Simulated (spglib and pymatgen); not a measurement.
Space group P2₁/c (No. 14); a = 5.7853 Å, b = 10.2500 Å, c = 9.9107 Å, α = γ = 90.00°, β = 92.65°

```csv
atom,site,symmetry,x,y,z
Ba,4e,1,0.7357,0.1766,0.0029
Zn,4e,1,0.3085,0.3970,0.1906
Mo,4e,1,0.1953,0.1113,0.3147
F,4e,1,0.1284,0.5527,0.1189
F,4e,1,0.6308,0.4401,0.1241
F,4e,1,0.4923,0.2115,0.2514
F,4e,1,0.1032,0.0394,0.1242
F,4e,1,0.2618,0.3012,0.0070
F,4e,1,0.0207,0.2842,0.2503
F,4e,1,0.3950,0.4580,0.3730
```

Task: Expand the sites to the full conventional cell.

Result: 40 atoms, in fractional coordinates:

| atom | x | y | z |
|---|---|---|---|
| Ba | 0.2643 | 0.6766 | 0.4971 |
| Ba | 0.2643 | 0.8234 | 0.9971 |
| Ba | 0.7357 | 0.1766 | 0.0029 |
| Ba | 0.7357 | 0.3234 | 0.5029 |
| Zn | 0.3085 | 0.1030 | 0.6906 |
| Zn | 0.3085 | 0.3970 | 0.1906 |
| Zn | 0.6915 | 0.6030 | 0.8094 |
| Zn | 0.6915 | 0.8970 | 0.3094 |
| Mo | 0.1953 | 0.1113 | 0.3147 |
| Mo | 0.1953 | 0.3887 | 0.8147 |
| Mo | 0.8047 | 0.6113 | 0.1853 |
| Mo | 0.8047 | 0.8887 | 0.6853 |
| F | 0.1284 | 0.5527 | 0.1189 |
| F | 0.1284 | 0.9473 | 0.6189 |
| F | 0.8716 | 0.0527 | 0.3811 |
| F | 0.8716 | 0.4473 | 0.8811 |
| F | 0.3692 | 0.5599 | 0.8759 |
| F | 0.3692 | 0.9401 | 0.3759 |
| F | 0.6308 | 0.0599 | 0.6241 |
| F | 0.6308 | 0.4401 | 0.1241 |
| F | 0.4923 | 0.2115 | 0.2514 |
| F | 0.4923 | 0.2885 | 0.7514 |
| F | 0.5077 | 0.7115 | 0.2486 |
| F | 0.5077 | 0.7885 | 0.7486 |
| F | 0.1032 | 0.0394 | 0.1242 |
| F | 0.1032 | 0.4606 | 0.6242 |
| F | 0.8968 | 0.5394 | 0.3758 |
| F | 0.8968 | 0.9606 | 0.8758 |
| F | 0.2618 | 0.1988 | 0.5070 |
| F | 0.2618 | 0.3012 | 0.0070 |
| F | 0.7382 | 0.6988 | 0.9930 |
| F | 0.7382 | 0.8012 | 0.4930 |
| F | 0.0207 | 0.2158 | 0.7503 |
| F | 0.0207 | 0.2842 | 0.2503 |
| F | 0.9793 | 0.7158 | 0.7497 |
| F | 0.9793 | 0.7842 | 0.2497 |
| F | 0.3950 | 0.0420 | 0.8730 |
| F | 0.3950 | 0.4580 | 0.3730 |
| F | 0.6050 | 0.5420 | 0.6270 |
| F | 0.6050 | 0.9580 | 0.1270 |

Coordinates from mp-1047902 of the Materials Project (computed, not measured). Worked out with spglib and pymatgen to 0.01 Å.
